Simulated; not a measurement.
One thermal frame of Si (diamond structure), cell Si64, begun in the crystal structure [in the run: it stayed crystalline; mean temperature 830 K (target 840 K); density 2.19 g/cm³, volume +6 % from the start crystal's; mean pressure -1.5 GPa against a target of 0], 840 K, computed (plane waves, PAW) at several levels on the same positions and k-sampling (Γ only); no spin polarisation or spin-orbit coupling.

The frame comes from MD with PBE. The base level is PBE (cutoff 420 eV), whose static pressure on this k-sampling is -2.0 GPa. On the run's last frame a denser k-mesh moved the forces by 0.041 eV/Å rms, the static pressure by -0.49 GPa and the free energy by -100 meV/atom, which is about how far such values are converged. That check is the base level's. Differences between levels on one k-sampling err less than the absolute values. Cutoffs of the other levels: 500 eV for r2SCAN, the files' default (420 eV for most) otherwise. Volume per atom 21.31 Å³.

```json
[
 {"level": "PBE", "static pressure less the base's (GPa)": "0", "rms force change from the base (eV/Å)": "0", "cost": "(base)"},
 {"level": "r2SCAN", "static pressure less the base's (GPa)": "___", "rms force change from the base (eV/Å)": "___", "cost": "around 60 core-seconds (rough)"}
]
```

**Question.** Complete the blanks.

**Answer.** 
- r2SCAN, static pressure less the base's (GPa): -1.3
- r2SCAN, rms force change from the base (eV/Å): 0.06

The program is a code for electronic structure.
